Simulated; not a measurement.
Reaction: C3H8S (SMILES CCCS) → C2H5 (SMILES [CH2]C, doublet) + CH3S (SMILES [CH2]S, doublet) (the C-C bond breaks)
Each species at its own B3LYP-D3(BJ)/def2-TZVP minimum, one conformer.

Total energies in hartree. UHF or UKS for unpaired electrons; spin-orbit terms are left out. Cores are frozen in correlated methods. No relativity.

```csv
species,HF/cc-pV(T+d)Z,CCSD(T)/cc-pV(T+d)Z,HF/cc-pV(Q+d)Z,CCSD(T)/cc-pV(Q+d)Z,CCSD(T)/cc-pV(D+d)Z,CCSDT(Q)/cc-pV(D+d)Z
1: C3H8S (SMILES CCCS),-515.85530,-516.65291,-515.86659,-516.70712,-516.46015,-516.46235
"2: C2H5 (SMILES [CH2]C, doublet)",-78.62785,-79.00245,-78.63306,-79.02569,-78.91562,-78.91668
"3: CH3S (SMILES [CH2]S, doublet)",-437.13154,-437.50973,-437.13813,-437.53984,-437.40484,-437.40627
```

### Question
Work out the bond dissociation energy (electronic) in kcal/mol: take Hartree-Fock from cc-pV(Q+d)Z, extrapolate the CCSD(T) correlation energy as X^-3 (X = 3, 4), and add CCSDT(Q) - CCSD(T) in cc-pV(D+d)Z. 1 hartree = 627.51 kcal/mol.

### Answer

Species 1: correlation (64·(-0.84053) - 27·(-0.79761))/37 = -0.87185; step -0.00220; E1 = -515.86659 + (-0.87185) + (-0.00220) = -516.74064
Species 2: correlation (64·(-0.39263) - 27·(-0.37460))/37 = -0.40579; step -0.00106; E2 = -78.63306 + (-0.40579) + (-0.00106) = -79.03991
Species 3: correlation (64·(-0.40171) - 27·(-0.37819))/37 = -0.41887; step -0.00143; E3 = -437.13813 + (-0.41887) + (-0.00143) = -437.55843
-1·E1 +1·E2 +1·E3 = 0.14230 hartree = 89.3 kcal/mol.
